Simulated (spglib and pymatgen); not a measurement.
Simulated powder pattern, Cu Kα, λ = 1.54184 Å (kinematic, ideal powder, no thermal factors, no anomalous dispersion; the 14 strongest lines at most, above 1 %, up to 2θ = 90°):

| 2θ (°) | I/Imax (%) |
|---|---|
| 8.80 | 27 |
| 14.74 | 67 |
| 17.65 | 34 |
| 25.18 | 100 |
| 26.61 | 84 |
| 29.73 | 57 |
| 32.95 | 47 |
| 33.45 | 37 |
| 45.10 | 35 |
| 45.26 | 38 |
| 48.35 | 44 |
| 56.50 | 20 |
| 59.33 | 21 |
| 60.91 | 23 |

Task: Which structure gives this pattern?
A) V6O13, Fmmm (No. 69), a = 3.7653 Å, b = 12.0210 Å, c = 20.1009 Å, α = β = γ = 90.00°
B) V6O13, C2/m (No. 12), a = 11.9102 Å, b = 3.6685 Å, c = 10.1182 Å, α = γ = 90.00°, β = 100.73°
C) V2O5, Pnma (No. 62), a = 9.9843 Å, b = 3.5724 Å, c = 9.9715 Å, α = β = γ = 90.00°
D) V6Si5, Ibam (No. 72), a = 7.4475 Å, b = 15.8334 Å, c = 4.8021 Å, α = β = γ = 90.00°

Result: A, V6O13, Fmmm (No. 69), a = 3.7653 Å, b = 12.0210 Å, c = 20.1009 Å, α = β = γ = 90.00°

Other candidates: V6Si5, DFT-relaxed, Materials Project mp-976; V2O5, DFT-relaxed, Materials Project mp-25288; V6O13, DFT-relaxed, Materials Project mp-18896.

Coordinates from mp-554064 of the Materials Project (computed, not measured). By spglib and pymatgen, symprec 0.01 Å.
